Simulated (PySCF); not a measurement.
C₂H₃ClO₂Si, SMILES Cl[SiH]1OC=CO1.

The structure is a stationary point at PBE-D3(BJ)/def2-SVP. This is a generated structure with no PubChem entry under its InChIKey; it may be hypothetical.

Computed with PBE-D3(BJ)/def2-SVP in PySCF.

Frequencies are harmonic and unscaled.

### Question
List the normal modes with their intensities. (The exact figures need the calculation; the answer reports its results.)

### Answer

```json
[
 {"mode": "1", "ν (cm⁻¹)": "105", "IR (km/mol)": "0.7", "moving atoms (share of kinetic energy)": "C 36 %, Cl 26 %, O 16 %, H 11 %, Si 11 %"},
 {"mode": "2", "ν (cm⁻¹)": "173", "IR (km/mol)": "0.6", "moving atoms (share of kinetic energy)": "O 44 %, Cl 23 %, Si 18 %, C 10 %"},
 {"mode": "3", "ν (cm⁻¹)": "299", "IR (km/mol)": "14.4", "moving atoms (share of kinetic energy)": "O 56 %, Cl 29 %"},
 {"mode": "4", "ν (cm⁻¹)": "487", "IR (km/mol)": "41.8", "moving atoms (share of kinetic energy)": "Si 43 %, O 33 %, C 12 %, Cl 9 %"},
 {"mode": "5", "ν (cm⁻¹)": "531", "IR (km/mol)": "0.0", "moving atoms (share of kinetic energy)": "C 55 %, H 22 %, O 22 %"},
 {"mode": "6", "ν (cm⁻¹)": "566", "IR (km/mol)": "75.2", "moving atoms (share of kinetic energy)": "Si 40 %, Cl 28 %, O 25 %"},
 {"mode": "7", "ν (cm⁻¹)": "675", "IR (km/mol)": "0.6", "moving atoms (share of kinetic energy)": "H 83 %, O 13 %"},
 {"mode": "8", "ν (cm⁻¹)": "705", "IR (km/mol)": "53.9", "moving atoms (share of kinetic energy)": "H 79 %, C 18 %"},
 {"mode": "9", "ν (cm⁻¹)": "731", "IR (km/mol)": "20.2", "moving atoms (share of kinetic energy)": "Si 39 %, O 38 %, C 16 %"},
 {"mode": "10", "ν (cm⁻¹)": "790", "IR (km/mol)": "21.8", "moving atoms (share of kinetic energy)": "O 41 %, H 39 %, Si 17 %"},
 {"mode": "11", "ν (cm⁻¹)": "797", "IR (km/mol)": "0.7", "moving atoms (share of kinetic energy)": "H 72 %, C 28 %"},
 {"mode": "12", "ν (cm⁻¹)": "835", "IR (km/mol)": "266.9", "moving atoms (share of kinetic energy)": "H 57 %, Si 28 %, O 13 %"},
 {"mode": "13", "ν (cm⁻¹)": "856", "IR (km/mol)": "59.8", "moving atoms (share of kinetic energy)": "C 42 %, O 42 %, H 11 %"},
 {"mode": "14", "ν (cm⁻¹)": "1048", "IR (km/mol)": "67.4", "moving atoms (share of kinetic energy)": "H 38 %, C 37 %, O 25 %"},
 {"mode": "15", "ν (cm⁻¹)": "1059", "IR (km/mol)": "67.0", "moving atoms (share of kinetic energy)": "C 41 %, O 35 %, H 24 %"},
 {"mode": "16", "ν (cm⁻¹)": "1182", "IR (km/mol)": "147.8", "moving atoms (share of kinetic energy)": "H 55 %, O 28 %, C 17 %"},
 {"mode": "17", "ν (cm⁻¹)": "1288", "IR (km/mol)": "5.8", "moving atoms (share of kinetic energy)": "H 66 %, C 30 %"},
 {"mode": "18", "ν (cm⁻¹)": "1624", "IR (km/mol)": "61.2", "moving atoms (share of kinetic energy)": "C 90 %, H 9 %"},
 {"mode": "19", "ν (cm⁻¹)": "2264", "IR (km/mol)": "78.7", "moving atoms (share of kinetic energy)": "H 96 %"},
 {"mode": "20", "ν (cm⁻¹)": "3177", "IR (km/mol)": "2.1", "moving atoms (share of kinetic energy)": "H 92 %, C 8 %"},
 {"mode": "21", "ν (cm⁻¹)": "3199", "IR (km/mol)": "3.4", "moving atoms (share of kinetic energy)": "H 90 %, C 10 %"}
]
```
